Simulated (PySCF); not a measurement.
Gas-phase reaction: 2 Si(CH3)4 + 3 CH3SiH2 + C4H6 (butadiene) = 5 (CH3)3Si

Energies from PySCF, thermal terms from the rigid-rotor harmonic-oscillator model, ideal gas at 1 bar. † marks an energy on the PBE0/def2-TZVP geometry and frequencies. MP2 freezes the core. Open shells (unrestricted): CH3SiH2 (multiplicity 2), (CH3)3Si (multiplicity 2); the rest are closed-shell singlets. CH3SiH2, (CH3)3Si: computed as isolated molecules; such fragments, hydroxides, amides, oligomers or adducts are transient or little studied in the gas. MP2 isn't extrapolated to the basis-set limit.

```json
[
 {"level": "HF/def2-TZVP†", "ΔH°(298 K), kJ": "[?]"},
 {"level": "M06-2X/def2-TZVP†", "ΔH°(298 K), kJ": "-5"},
 {"level": "MP2/def2-TZVPP†", "ΔH°(298 K), kJ": "[?]"},
 {"level": "PBE0/def2-SVP†", "ΔH°(298 K), kJ": "-10"},
 {"level": "LDA/def2-TZVP†", "ΔH°(298 K), kJ": "-27"}
]
```

Complete the blanks.


- HF/def2-TZVP†, ΔH°(298 K), kJ: 10
- MP2/def2-TZVPP†, ΔH°(298 K), kJ: 7
